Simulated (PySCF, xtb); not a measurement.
BH3OSe, SMILES OB[SeH]. The values are those of a single conformer.

Harmonic wavenumbers (cm⁻¹) from GFN2-xTB (xtb) at its own minimum, in rising order: 295, 298, 512, 569, 679, 805, 927, 1055, 1294, 2005, 2675, 3571.

What does PBE0-D3(BJ)/def2-TZVP in PySCF 2.14.0 give at its own minimum? (Estimate from the structure and the level; the computed values follow.)

307, 331, 561, 583, 751, 854, 1003, 1150, 1356, 2420, 2653, 3874. Paired by order, the mean absolute difference is 100 cm⁻¹ and the zero-point energies are 21.0 and 22.7 kcal/mol.
